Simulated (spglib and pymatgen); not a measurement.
A powder of K2NaIrF6 is cubic.

Simulated powder pattern, Co Kα, λ = 1.79026 Å (kinematic, ideal powder, no thermal factors, no anomalous dispersion; the 18 strongest lines at most, above 1 %, up to 2θ = 90°):

| 2θ (°) | I/Imax (%) |
|---|---|
| 20.88 | 100 |
| 24.16 | 52 |
| 34.43 | 98 |
| 40.61 | 51 |
| 49.48 | 45 |
| 54.27 | 20 |
| 55.80 | 24 |
| 61.67 | 38 |
| 65.87 | 21 |
| 72.58 | 27 |
| 76.49 | 21 |
| 77.77 | 12 |
| 82.87 | 18 |
| 86.65 | 7.2 |

**Question.** Index the lines and give the lattice centring and cell parameters.

**Answer.** With 1/d² = (h² + k² + l²)/a², the values of sin²θ stand in the ratios 3 : 4 : 8 : 11 : 16 : 19 : 20 : 24 : 27 : 32 : 35 : 36 : 40 : 43. Centring F, a = 8.555 Å, b = 8.555 Å, c = 8.555 Å, α = 90.00°, β = 90.00°, γ = 90.00°. Lines: 20.88° (111), 24.16° (200), 34.43° (220), 40.61° (311), 49.48° (400), 54.27° (331), 55.80° (420), 61.67° (422), 65.87° (511)+(333), 72.58° (440), 76.49° (531), 77.77° (442)+(600), 82.87° (620), 86.65° (533). The structure behind the pattern has space group Fm-3m (No. 225); the lines alone need not fix it.

The structure is the DFT-relaxed one (GGA, GGA+U or r2SCAN) of Materials Project entry mp-1111884. By spglib and pymatgen, symprec 0.01 Å.
